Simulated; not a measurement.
## Sc2NOF MXene monolayer in a perpendicular field

Wanted: the out-of-plane response of the Sc2NOF MXene monolayer. A positive field points along +c.

Main program and level: unnamed code; plane-wave DFT, PBE-D3(BJ), built-in PAW (set soft_1); PAW set soft_1.

## 1. The structure

The cell holds 5 atoms: 1 F, 2 Sc, 1 N and 1 O. Its edges and angles: a = 3.155 Å, b = 3.155 Å, c = 40.551 Å, α = 90.0°, β = 90.0°, γ = 120.0°. Vacuum lies along c.

Coordinates:

```cif
data_structure
_symmetry_space_group_name_H-M 'P 1'
_symmetry_Int_Tables_number 1
_cell_length_a 3.1546
_cell_length_b 3.1546
_cell_length_c 40.5510
_cell_angle_alpha 90.000
_cell_angle_beta 90.000
_cell_angle_gamma 120.000
_cell_volume 349.47
loop_
_atom_site_label
_atom_site_type_symbol
_atom_site_fract_x
_atom_site_fract_y
_atom_site_fract_z
_atom_site_occupancy
F1 F 0.33333 0.66667 0.44142 1
Sc2 Sc 0.66667 0.33333 0.46720 1
N3 N 0.00000 0.00000 0.49789 1
Sc4 Sc 0.33333 0.66667 0.52859 1
O5 O 0.66667 0.33333 0.55858 1
```

## 2. Relaxation

The starting cell is a guess, so the in-plane lattice and the atoms are relaxed first, with the slab cut off from its images along the normal.

Input file input.yaml:

```yaml
crystal:
  lattice:
    - [3.15458, 0.0, 0.0]
    - [-1.57729, 2.7319464183, 0.0]
    - [0.0, 0.0, 40.5509642317]
  atoms:
    - { symbol: F, position: [0.3333333333, 0.6666666667, 0.4414198365] }
    - { symbol: Sc, position: [0.6666666667, 0.3333333333, 0.4671999046] }
    - { symbol: "N", position: [0.0, 0.0, 0.4978949386] }
    - { symbol: Sc, position: [0.3333333333, 0.6666666667, 0.5285899725] }
    - { symbol: O, position: [0.6666666667, 0.3333333333, 0.5585801635] }
  periodic: [true, true, false]
kpoints:
  mp_grid: { grid: [12, 12, 1] }
hamiltonian:
  xc: pbe
  dispersion: d3bj
  pseudopotentials: { kind: paw, paw: { folder: soft_1 } }
scf:
  occupations: { method: fermi_dirac, width: 0.05 }
  convergence: { dr2_threshold: 1.0e-09 }
relax:
  f_tol: 0.004
  max_steps: 90
  cell: {}
output:
  write_potential: true
  write_density: true
  volumetric_format: npy
```

Run with:

```
> dft run input.yaml --threads 2 --pin off --max-ram 3072MiB --backend cpu --events-out ev --progress --plain --runs-dir out
```

Numbers of over 12 decimals in the logs are rounded to 6 here.

The log of the run:

```text
Warning: relax.cell: scf.convergence.dr2_threshold = 1e-9 eV is looser than the 2.29788973243e-10 eV advised for a relaxation that steers and ends on the stress (1e-10 eV for each atom of the cell: 5, times the square of relax.cell.stress_2d_tol = 0.05 N/m over 14.8 Å (the atoms' height at the walk's start and 5 Å past either face), 3.390e-2 GPa, over a crystal's default 0.05). What an SCF threshold leaves in a stress goes as its square root, and in the free energy as the threshold itself, and one threshold admits the most on a small cell: [figures from the program's tests cut] Set scf.convergence.dr2_threshold to 2.29788973243e-10 eV or tighter. [rest of the remark cut]
Engine: dft, aarch64-unknown-linux-gnu
Pseudopotentials: kind: paw
Pseudopotential: F, paw, valence charge 7, recommended cutoff 420 eV (normal), soft_1/F.paw
Pseudopotential: Sc, paw, valence charge 11, recommended cutoff 420 eV (normal), soft_1/Sc.paw
Pseudopotential: N, paw, valence charge 5, recommended cutoff 420 eV (normal), soft_1/N.paw
Pseudopotential: O, paw, valence charge 6, recommended cutoff 420 eV (normal), soft_1/O.paw
Functional definition: PBE
  parameter kappa = 0.804
  parameter beta = 0.066725
  exchange = pbe_x(kappa = kappa, mu = beta*pi^2/3)
  correlation = pbe_c(beta = beta)
Crystal: 5 atoms, lattice volume = 349.474 Å³
Basis set: ecut = 420 eV, 6771 PW (Γ), exchange–correlation on 48×48×576 points (8 copies of the dense FFT grid, shifted against one another)
Bands: 25, of which v1, the nominal top of the filled ones, is band 20 counted from 1 (19 counted from 0)
Symmetry: 6 space group operations
Space group: P3m1 (ITA 156), of the structure as read, at distance tolerance 7.0e-5 Å
k-points: 19 of 144 (time reversal used)
Non-local potential: F, projectors of the file, l = 0: 2, l = 1: 2, l = 2: 1
Non-local potential: Sc, projectors of the file, l = 0: 3, l = 1: 2, l = 2: 3, l = 3: 1
Non-local potential: N, projectors of the file, l = 0: 2, l = 1: 2, l = 2: 1
Non-local potential: O, projectors of the file, l = 0: 2, l = 1: 2, l = 2: 1
PAW form: soft (Blöchl's): semilocal exchange-correlation on the pseudo side does not see the compensation charge
PAW one-centre angular grid: F, 110 points (default); XC on 64 Gauss nodes
PAW one-centre angular grid: Sc, 590 points (default); XC on 64 Gauss nodes
PAW one-centre angular grid: N, 110 points (default); XC on 64 Gauss nodes
PAW one-centre angular grid: O, 110 points (default); XC on 64 Gauss nodes
Initial density: superposition of atomic densities (neutral atoms: chi_scale 0, normalization atom)
Initial wavefunctions: pseudopotential atomic-orbital guess
Functional: x = pbe(κ = 0.804, μ = 0.219515), c = pbe(β = 0.066725)
SCF iter   1: F=—  HF=-6046.113390 eV  |F-HF|=—  |Δ(HF+E_count)|=         —  Δρ=7.06e-2  dr2=3.08e1  ethr=3.10e-3  ⟨swp⟩=10.5  Hψ=3306  notcnv=0
preconditioner: auto → Resta (q_TF=auto, 1.901 Å⁻¹)  ε∞=1.4  [insulator: Δε(μ)=4.276 eV  Ē_g=18.608 eV  σ=0.050 eV  W_gap=1.00  n_scr=24 (ndim 8)  ℏωp=11.9 eV  f_vac=0.796  D(μ)=0.00/eV (n_scr^D=0)  ε∞_Penn≈1.4  vacuum switching on, ρ_ref=2.5e-2 e/Å³]
SCF iter   2: F=—  HF=-6091.275704 eV  |F-HF|=—  |Δ(HF+E_count)|=    4.52e1  Δρ=2.44e-1  dr2=1.54e3  ethr=3.10e-3  ⟨swp⟩=20.3  Hψ=3523  notcnv=0  defer=45  recentre
preconditioner: auto → LDOS  [metal: Δε(μ)=0.105 eV  Ē_g=12.618 eV  σ=0.050 eV  W_gap=0.47  n_scr=24 (ndim 8)  ℏωp=10.5 eV  f_vac=0.805  D(μ)=1.89/eV (n_scr^D=12)  β→1.0]
SCF iter   3: F=—  HF=-6044.300697 eV  |F-HF|=—  |Δ(HF+E_count)|=    4.70e1  Δρ=5.23e-2  dr2=2.42e1  ethr=3.10e-3  ⟨swp⟩=9.6  Hψ=2905  notcnv=0  defer=19
SCF iter   4: F=—  HF=-6042.024137 eV  |F-HF|=—  |Δ(HF+E_count)|=    2.28e0  Δρ=3.23e-2  dr2=1.48e1  ethr=3.10e-3  ⟨swp⟩=4.1  Hψ=1111  notcnv=0  defer=21
SCF iter   5: F=—  HF=-6040.178809 eV  |F-HF|=—  |Δ(HF+E_count)|=    1.85e0  Δρ=1.40e-2  dr2=4.37e0  ethr=3.10e-3  ⟨swp⟩=6.3  Hψ=1265  notcnv=0  defer=19
SCF iter   6: F=—  HF=-6039.762467 eV  |F-HF|=—  |Δ(HF+E_count)|=   4.16e-1  Δρ=7.04e-3  dr2=5.83e-1  ethr=3.10e-3  ⟨swp⟩=5.2  Hψ=953  notcnv=0  defer=17
SCF iter   7: F=—  HF=-6039.790898 eV  |F-HF|=—  |Δ(HF+E_count)|=   2.84e-2  Δρ=1.01e-2  dr2=2.36e0  ethr=1.46e-3  ⟨swp⟩=6.3  Hψ=1281  notcnv=0  defer=11  recentre
SCF iter   8: F=—  HF=-6039.700095 eV  |F-HF|=—  |Δ(HF+E_count)|=   9.08e-2  Δρ=2.96e-3  dr2=1.15e-1  ethr=1.46e-3  ⟨swp⟩=4.7  Hψ=855  notcnv=0  defer=5
SCF iter   9: F=—  HF=-6039.684483 eV  |F-HF|=—  |Δ(HF+E_count)|=   1.56e-2  Δρ=9.79e-4  dr2=3.95e-3  ethr=2.88e-4  ⟨swp⟩=5.7  Hψ=1057  notcnv=0  defer=6
SCF iter  10: F=—  HF=-6039.684977 eV  |F-HF|=—  |Δ(HF+E_count)|=   4.94e-4  Δρ=5.47e-4  dr2=3.85e-3  ethr=9.88e-6  ⟨swp⟩=4.1  Hψ=1233  notcnv=0  defer=5
SCF iter  11: F=—  HF=-6039.684731 eV  |F-HF|=—  |Δ(HF+E_count)|=   2.46e-4  Δρ=3.48e-4  dr2=1.32e-3  ethr=9.63e-6  ⟨swp⟩=2.3  Hψ=634  notcnv=0  defer=4
SCF iter  12: F=—  HF=-6039.684607 eV  |F-HF|=—  |Δ(HF+E_count)|=   1.24e-4  Δρ=1.82e-4  dr2=4.55e-4  ethr=3.29e-6  ⟨swp⟩=2.3  Hψ=661  notcnv=0  defer=2
SCF iter  13: F=—  HF=-6039.684575 eV  |F-HF|=—  |Δ(HF+E_count)|=   3.25e-5  Δρ=2.87e-5  dr2=5.35e-6  ethr=1.14e-6  ⟨swp⟩=2.7  Hψ=908  notcnv=0  defer=1
SCF iter  14: F=—  HF=-6039.684561 eV  |F-HF|=—  |Δ(HF+E_count)|=   1.33e-5  Δρ=1.09e-5  dr2=2.01e-6  ethr=1.34e-8  ⟨swp⟩=4.3  Hψ=1159  notcnv=0  defer=1
SCF iter  15: F=—  HF=-6039.684560 eV  |F-HF|=—  |Δ(HF+E_count)|=   1.25e-6  Δρ=7.53e-6  dr2=3.43e-7  ethr=5.01e-9  ⟨swp⟩=2.7  Hψ=719  notcnv=0  defer=1
SCF iter  16: F=—  HF=-6039.684560 eV  |F-HF|=—  |Δ(HF+E_count)|=   3.23e-8  Δρ=1.42e-6  dr2=7.08e-9  ethr=8.58e-10  ⟨swp⟩=2.8  Hψ=675  notcnv=0  defer=1
SCF iter  17: F=-6039.684560 eV  HF=-6039.684560 eV  |F-HF|=1.42e-10  |Δ(HF+E_count)|=   1.27e-8  Δρ=4.96e-7  dr2=7.17e-10  ethr=2.50e-12  ⟨swp⟩=11.6  Hψ=4390  notcnv=0
SCF 1 converged in 17 iterations: F = -6039.684560 eV  dr2 = 7.17e-10
  greatest PAW one-centre occupation: 0.998 electrons in one spin orbital (limit 2), on the Sc atom at site 3 (counted from 0), in its partial waves of l = 0
relax step   1: F+E_penalty+E_count = -6039.68456017 eV  Δ(F+E_penalty+E_count) = +0.000e0 eV  max|allowed force component| = 6.864e0 eV/Å  Δτ_max = 0.0000 Å  P = +3.241 N/m  Ω = 349.474 Å³  fix = [c, alpha, beta]  reactions: c +0.000 N/m  (17 SCF iters, accepted)
Crystal: 5 atoms, lattice volume = 356.348 Å³
Basis set: ecut = 420 eV, 7047 PW (Γ), exchange–correlation on 48×48×576 points (8 copies of the dense FFT grid, shifted against one another)
Initial density: handed on by an earlier stage of this run
[...]
[... from here on, the SCF cycles and remarks between the steps are left out ...]
relax step   4: F+E_penalty+E_count = -6041.46287332 eV  Δ(F+E_penalty+E_count) = -8.395e-3 eV  max|allowed force component| = 1.234e-1 eV/Å  Δτ_max = 0.0554 Å  P = +0.378 N/m  Ω = 362.135 Å³  energy of the carried Pulay correction = -4.042e-3 eV  fix = [c, alpha, beta]  reactions: c +0.000 N/m  (11 SCF iters, accepted)
relax step   5: F+E_penalty+E_count = -6041.46541494 eV  Δ(F+E_penalty+E_count) = -2.542e-3 eV  max|allowed force component| = 6.840e-2 eV/Å  Δτ_max = 0.0214 Å  P = -0.058 N/m  Ω = 363.808 Å³  energy of the carried Pulay correction = -4.566e-3 eV  fix = [c, alpha, beta]  reactions: c -0.000 N/m  (10 SCF iters, accepted)
relax step   6: F+E_penalty+E_count = -6041.46534723 eV  Δ(F+E_penalty+E_count) = +6.771e-5 eV  max|allowed force component| = 3.193e-2 eV/Å  Δτ_max = 0.0038 Å  P = -0.118 N/m  Ω = 364.209 Å³  energy of the carried Pulay correction = -4.691e-3 eV  fix = [c, alpha, beta]  reactions: c -0.000 N/m  (8 SCF iters, accepted)
relax step   7: F+E_penalty+E_count = -6041.46551894 eV  Δ(F+E_penalty+E_count) = -1.717e-4 eV  max|allowed force component| = 4.260e-3 eV/Å  Δτ_max = 0.0013 Å  P = -0.024 N/m  Ω = 363.880 Å³  energy of the carried Pulay correction = -4.588e-3 eV  fix = [c, alpha, beta]  reactions: c -0.000 N/m  (7 SCF iters, accepted)
relax step   8: F+E_penalty+E_count = -6041.46554022 eV  Δ(F+E_penalty+E_count) = -2.129e-5 eV  max|allowed force component| = 6.465e-4 eV/Å  Δτ_max = 0.0003 Å  P = -0.003 N/m  Ω = 363.818 Å³  energy of the carried Pulay correction = -4.569e-3 eV  fix = [c, alpha, beta]  reactions: c -0.000 N/m  (6 SCF iters, accepted)
relax step   9: F+E_penalty+E_count = -6041.47176386 eV  Δ(F+E_penalty+E_count) = -6.224e-3 eV  max|allowed force component| = 2.403e-4 eV/Å  Δτ_max = 0.0000 Å  P = +0.160 N/m  Ω = 363.818 Å³  fix = [c, alpha, beta]  reactions: c +0.000 N/m  stress off target by 1.60e-1 N/m on what of the cell is left free  SCF on the basis re-selected at this cell (its energy is not comparable with the rows above)  (7 SCF iters)
relax step  10: F+E_penalty+E_count = -6041.47168093 eV  Δ(F+E_penalty+E_count) = +8.293e-5 eV  max|allowed force component| = 6.755e-3 eV/Å  Δτ_max = 0.0012 Å  P = +0.003 N/m  Ω = 364.263 Å³  energy of the carried Pulay correction = -1.383e-4 eV  fix = [c, alpha, beta]  reactions: c +0.000 N/m  (7 SCF iters, accepted)
relax step  11: F+E_penalty+E_count = -6041.47167684 eV  Δ(F+E_penalty+E_count) = +4.088e-6 eV  max|allowed force component| = 9.725e-4 eV/Å  Δτ_max = 0.0005 Å  P = +0.002 N/m  Ω = 364.281 Å³  energy of the carried Pulay correction = -1.439e-4 eV  fix = [c, alpha, beta]  reactions: c +0.000 N/m  (7 SCF iters, accepted)
iter 1 solved again at ethr=9.33e-8 eV; its pass at ethr=3.10e-3 eV (dr2=3.73e-5 eV) is discarded
SCF iter   1: F=—  HF=-6041.471723 eV  |F-HF|=—  |Δ(HF+E_count)|=         —  Δρ=8.91e-6  dr2=1.18e-8  ethr=9.33e-8  ⟨swp⟩=6.8  Hψ=5106  notcnv=0
eigensolver tolerance schedule: the retry pair's looser diagonalisation over-reported the residual by 3168.03 of it (diagonalisation noise at 0.11 of the residual, at the tolerance the schedule requests for it); recorded, not acted on — ethr = c·dr2/N_el stays at c = 1.0e-1
preconditioner: auto → Resta (q_TF=auto, 1.888 Å⁻¹)  ε∞=1.4  [insulator: Δε(μ)=3.655 eV  Ē_g=17.530 eV  σ=0.050 eV  W_gap=1.00  n_scr=24 (ndim 8)  ℏωp=11.7 eV  f_vac=0.815  D(μ)=0.00/eV (n_scr^D=0)  ε∞_Penn≈1.4  vacuum switching on, ρ_ref=2.2e-2 e/Å³]
SCF iter   2: F=—  HF=-6041.471769 eV  |F-HF|=—  |Δ(HF+E_count)|=   4.57e-5  Δρ=4.44e-6  dr2=5.52e-9  ethr=2.95e-11  ⟨swp⟩=4.6  Hψ=1495  notcnv=0
SCF iter   3: F=—  HF=-6041.471800 eV  |F-HF|=—  |Δ(HF+E_count)|=   3.07e-5  Δρ=2.17e-6  dr2=1.96e-9  ethr=1.38e-11  ⟨swp⟩=3.6  Hψ=906  notcnv=0
SCF iter   4: F=-6041.471817 eV  HF=-6041.471816 eV  |F-HF|=8.24e-7  |Δ(HF+E_count)|=   1.62e-5  Δρ=3.47e-7  dr2=6.44e-10  ethr=2.50e-12  ⟨swp⟩=17.8  Hψ=4031  notcnv=0
SCF 12 converged in 4 iterations: F = -6041.471817 eV  dr2 = 6.44e-10
relax step  12: F+E_penalty+E_count = -6041.47181683 eV  Δ(F+E_penalty+E_count) = -1.400e-4 eV  max|allowed force component| = 9.221e-4 eV/Å  Δτ_max = 0.0000 Å  P = +0.003 N/m  Ω = 364.281 Å³  fix = [c, alpha, beta]  reactions: c +0.000 N/m  stress off target by 3.06e-3 N/m on what of the cell is left free  SCF on the basis re-selected at this cell (its energy is not comparable with the rows above)  (4 SCF iters)
basis re-selected at this cell: Δ(F+E_penalty+E_count) = -1.400e-4 eV, ΔP = +0.002 N/m vs the last step (what re-selecting the basis moved, of the pressure what is left beyond the Pulay correction that the steps carried, after the strain that the cell walked since its last selection, with what the two solves' SCF thresholds leave and, on support functions, any second-order correction that the steps lacked; it is no m [...]
WARN: The output density's exchange-correlation potential varies sharply where the density is thin. Do not read a vacuum level from v_tot or v_xc, or from such a field of the output density. On a cell that repeats whose density bears no net charge and no dipole along the vacuum's axis use v_es (v_loc + v_h of the components); under efield.dipole_correction with no amplitude use v_es + v_field, which holds any externa [...]
SCF converged after 4 iterations
Free energy (F): -6041.471817 eV
Harris-Foulkes:  -6041.471816 eV  (|F-HF|=8.24e-7)
Internal energy: -6041.471817 eV  (E = F + TS)
E sigma→0 (E₀):  -6041.471817 eV
Fermi energy:    -5.286330 eV
--- Per-component energies (eV) ---
  E_band       = -922.533374
  E_kinetic    = 913.116347
  E_local      = -134565.014866  (includes V_loc(G=0)·N_el)
  E_nonlocal   = 453.860412
  E_hartree    = 66617.009162
  E_xc         = -383.358612
  E_vxc        = -481.221577  (∫ρ·V_xc dr)
  E_paw        = -2474.216807  (= ΣΔE_a)
  E_vpaw       = -477.295957  (= ΣTr[D̂ρ^β])
  E_aug_tail   = 0.002438  (compensation charges beyond the density's cutoff)
  E_ewald      = 63398.046135
  E_disp       = -0.916027  (pairwise vdW)
  E_smearing   = -0.000000  (= −TS)
  E_closure    = -0.000000  (closes the sum)
  Σ components = -6041.471817   (vs F -6041.471817, Δ=0.00e0)
--- Forces (eV/Å), atoms counted from 1 ---
  atom   1  F     -0.00000000     0.00000000    -0.00019824
  atom   2  Sc     0.00000000    -0.00000000    -0.00080081
  atom   3  N      0.00000000     0.00000000     0.00092002
  atom   4  Sc     0.00000000    -0.00000000    -0.00008392
  atom   5  O     -0.00000000     0.00000000     0.00015254
  max |Σ_I F_I| component: 1.04e-5 eV/Å
--- 2D stress c σ (N/m, compression-positive) ---
        0.003061       0.000000      -0.000000
        0.000000       0.003061      -0.000000
       -0.000000      -0.000000       0.000000
  P = ½ c Tr σ = 0.0031 N/m
--- Band table (eV; the first three rows and the last of 19) ---
  k-point 0: bands = [... 16 lower, -9.1384, -7.5405, -7.1207, -7.1207, -2.8546, -2.8546, -2.4911, -1.5149, ... 1 higher]
  k-point 1: bands = [... 16 lower, -9.0859, -7.5734, -7.1928, -7.1636, -2.9649, -2.7812, -2.3845, -1.7447, ... 1 higher]
  k-point 2: bands = [... 16 lower, -8.9426, -7.8398, -7.2679, -7.1821, -3.1399, -2.5774, -2.3996, -1.7765, ... 1 higher]
  k-point 18: bands = [... 16 lower, -8.9127, -8.1473, -7.9867, -7.2014, -2.6845, -2.5953, -2.3418, -1.5234, ... 1 higher]
--- Relaxed structure (10 steps of the walk, 10 accepted, 2 SCFs on fresh bases) ---
  F+E_penalty+E_count = -6041.47181683 eV   max|allowed force component| = 9.221e-4 eV/Å   (the final SCF, on the basis selected at the relaxed cell)
  cell:  # Å, volume = 364.2809 Å³
    - [3.220715, 0.0, 0]
    - [-1.610358, 2.789221, 0]
    - [0, 0, 40.5509642317]
  atoms:
    - { symbol: F, position: [0.333333, 0.666667, 0.440615] }
    - { symbol: Sc, position: [0.666667, 0.333333, 0.469835] }
    - { symbol: N, position: [-2.201739347566674e-18, 0, 0.495581] }
    - { symbol: Sc, position: [0.333333, 0.666667, 0.534746] }
    - { symbol: O, position: [0.666667, 0.333333, 0.552908] }
```

Elapsed: 2.4 min, on 2 threads of Arm Neoverse V1, shared host; peak memory 0.62 GiB; 4.6 min of CPU time.

The steps of the relaxation:

| step | energy less that of the first step (eV) | largest force component (eV/Å) | volume (Å³) |
| --- | --- | --- | --- |
| 1 | 0.0000 | 6.8635 | 349.47 |
| 2 | -1.6384 | 1.6973 | 356.35 |
| 3 | -1.7699 | 0.3621 | 362.92 |
| 4 | -1.7783 | 0.1234 | 362.14 |
| 5 | -1.7809 | 0.0684 | 363.81 |
| 6 | -1.7808 | 0.0319 | 364.21 |
| 7 | -1.7810 | 0.0043 | 363.88 |
| 8 | -1.7810 | 0.0006 | 363.82 |
| 9* | -1.7872 | 0.0002 | 363.82 |
| 10 | -1.7871 | 0.0068 | 364.26 |
| 11 | -1.7871 | 0.0010 | 364.28 |
| 12* | -1.7873 | 0.0009 | 364.28 |

Relaxation steps marked * repeat the geometry before them on a plane-wave basis chosen anew for their cell, so energy and pressure can jump there.

The run keeps the 6 symmetry operations that it works with, so distortions that break them were not tested.

| cell as run | before | after | change |
| --- | --- | --- | --- |
| a (Å) | 3.155 | 3.221 | +2.1 % |
| b (Å) | 3.155 | 3.221 | +2.1 % |

The atoms that moved most (Å, along periodic axes as changes of fractional coordinates times the final cell, across vacuum about the mean position):

| atom | dx | dy | dz | length |
| --- | --- | --- | --- | --- |
| Sc4 | 0.000 | 0.000 | 0.250 | 0.250 |
| O5 | 0.000 | 0.000 | -0.230 | 0.230 |
| Sc2 | 0.000 | 0.000 | 0.107 | 0.107 |
| N3 | 0.000 | 0.000 | -0.094 | 0.094 |
| F1 | 0.000 | 0.000 | -0.033 | 0.033 |

Final coordinates:

```xyz
5
Lattice="3.2207 0.0000 0.0000 -1.6104 2.7892 0.0000 0.0000 0.0000 40.5510" Properties=species:S:1:pos:R:3
F     0.0000    1.8595   17.8673
Sc    1.6104    0.9297   19.0523
N     0.0000    0.0000   20.0963
Sc    0.0000    1.8595   21.6845
O     1.6104    0.9297   22.4209
```

This step gave:

| Quantity | Value |
| --- | --- |
| gap on the k-mesh | 3.655 eV |

The lattice constant a goes from 3.155 to 3.221 Å.

[end of part 1 of 2]

[Logs are printed without paths, hosts, clocks, repeated set-up lines and the standing remarks that a program may print on its own settings, such as how far it seeks lower states.]

[Hosts, paths, dates, database ids (printed as entryN), source tags and the programs' standing remarks are cut or masked in the printed files.]

[Maps of the electrostatic potential energy from the program leave out the sawtooth potential of an applied field or a dipole correction, so their vacuum need not be flat; planar profiles and work functions include it.]
